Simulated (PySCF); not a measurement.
Gas-phase reaction: HI + Al ⇌ AlI + H

Energies from PySCF, thermal terms from the rigid-rotor harmonic-oscillator model, ideal gas at 1 bar. The comparison is the NASA 1993 polynomial table, which mixes measured and estimated data. † marks an energy on the PBE0/def2-TZVP geometry and frequencies; other levels use their own. CCSD(T) freezes the core. Open shells (unrestricted): Al (multiplicity 2, electronic degeneracy 6), H (multiplicity 2); the rest are closed-shell singlets. Spin-orbit splitting is ignored; it lowers the true energy and changes the entropy of Al. I: scalar-relativistic def2 core potential, no spin-orbit coupling. CCSD(T) isn't extrapolated to the basis-set limit; its ΔH°(298 K) is -58.3 kJ in def2-SVP and -53.7 kJ in def2-TZVPP. The harmonic model lacks anharmonicity and excited electronic states, which grow with temperature; levels with a mode under 35 cm⁻¹ are left out. The table's entry may be an old estimate for AlI (not checked at source).

ΔH° and ΔS° at 298 K: table -70 kJ, -9 J/K; BLYP/def2-TZVP† -52 kJ, -9 J/K; CCSD(T)/def2-TZVPP† -54 kJ, -9 J/K; HF/def2-TZVP† -68 kJ, -9 J/K; PBE/def2-SVP -70 kJ, -9 J/K; PBE/def2-TZVP† -68 kJ, -9 J/K.

### Question
With the heat capacities included, give log10 K at 600, 1400, 1600, 2000, 2500 K for each.

### Answer
```csv
T (K),table,BLYP/def2-TZVP†,CCSD(T)/def2-TZVPP†,HF/def2-TZVP†,PBE/def2-SVP,PBE/def2-TZVP†
600,5.7,4.2,4.3,5.5,5.7,5.5
1400,2.4,1.8,1.8,2.3,2.4,2.3
1600,2.1,1.5,1.6,2.1,2.1,2.0
2000,1.7,1.2,1.3,1.7,1.7,1.7
2500,1.4,1.0,1.0,1.3,1.4,1.3
```
Ten kJ in ΔG° is worth 0.87 decades in K at 600 K and 0.21 at 2500 K. Holding ΔH° and ΔS° at their 298 K values would give 1.0 (table), 0.6 (BLYP/def2-TZVP†), 0.7 (CCSD(T)/def2-TZVPP†) at 2500 K.
